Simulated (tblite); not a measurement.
C3H7Se (SMILES [CH2][Se]CC), doublet, at a GFN2-xTB geometry; GFN1-xTB (tblite).

Input for tblite:
```
$ tblite run mol.xyz --method gfn1 --charge 0 --spin 1 --efield 0,0,0.1 --json tblite.json --no-restart

# file mol.xyz
11

C      1.46877991    -0.25432822     0.86543872
Se     0.41554163    -0.05376735    -0.61628463
C     -1.18084504     0.70970004     0.26603329
C     -1.83270670    -0.28399749     1.20658557
H      2.42848559    -0.71064755     0.70009780
H      1.39865856     0.49501331     1.63641543
H     -0.84408946     1.60160783     0.79823436
H     -1.85627806     1.00627080    -0.53722433
H     -1.11878517    -0.61767372     1.95705468
H     -2.67868228     0.18014769     1.71073362
H     -2.18909363    -1.15487441     0.66002031
```

What the program printed (banner, timings and long lists left out):

```
xTB calculator
 | screened Coulomb repulsion
 | Coulomb electrostatics
 |  * isotropic Klopman-Ohno-Mataga-Nishimoto electrostatics
 |  * onsite third-order electrostatics
 | DFT-D3(BJ) dispersion correction
 | Interactions (1)
 | [1] electric field

halogen bonding energy    0.0000000000000E+00 Eh
repulsion energy          1.4883068702498E-01 Eh
dispersion energy        -3.6549062454930E-03 Eh
interaction energy        0.0000000000000E+00 Eh
number of electrons       2.5000000000000E+01 e
integral cutoff           2.0076194534669E+01 bohr

------------------------------------------------------------
  cycle        total energy    energy error   density error
------------------------------------------------------------
      1     -13.34718893072  -1.3492365E+01   3.5657123E-01
      2     -13.35877903293  -1.1590102E-02   1.9622809E-01
      3     -13.29858668306   6.0192350E-02   1.5759858E-01
      4     -13.38454308330  -8.5956400E-02   5.2823870E-03
      5     -13.38459240051  -4.9317205E-05   2.7000344E-03
      6     -13.38460165780  -9.2572942E-06   7.5049053E-04
      7     -13.38460220440  -5.4660308E-07   1.3233282E-04
      8     -13.38460223079  -2.6387458E-08   5.4789679E-05
      9     -13.38460223564  -4.8459992E-09   8.3308127E-06
------------------------------------------------------------

electronic energy        -1.3529778016417E+01 Eh
total energy             -1.3384602235637E+01 Eh

Post processing:
 | Mayer-Wiberg bond orders

[Info] JSON dump of results written to 'tblite.json'
```
